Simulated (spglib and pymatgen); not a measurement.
Space group P-31c (No. 163); a = 5.1053 Å, b = 5.1053 Å, c = 9.4549 Å, α = 90.00°, β = 90.00°, γ = 120.00°

| atom | site | symmetry | x | y | z |
|---|---|---|---|---|---|
| Ti | 12i | 1 | 0.3362 | 0.0044 | 0.3812 |
| O | 2d | 3.2 | 0.6667 | 0.3333 | 0.2500 |

Q: List all atoms of the conventional cell.

A: 14 atoms, in fractional coordinates:

```tsv
atom	x	y	z
Ti	0.0044	0.3362	0.8812
Ti	0.0044	0.6682	0.6188
Ti	0.3318	0.3362	0.6188
Ti	0.3318	0.9956	0.8812
Ti	0.3362	0.0044	0.3812
Ti	0.3362	0.3318	0.1188
Ti	0.6638	0.6682	0.8812
Ti	0.6638	0.9956	0.6188
Ti	0.6682	0.0044	0.1188
Ti	0.6682	0.6638	0.3812
Ti	0.9956	0.3318	0.3812
Ti	0.9956	0.6638	0.1188
O	0.3333	0.6667	0.7500
O	0.6667	0.3333	0.2500
```

The structure is the DFT-relaxed one (GGA, GGA+U or r2SCAN) of Materials Project entry mp-554098. Analysis: spglib and pymatgen, 0.01 Å.
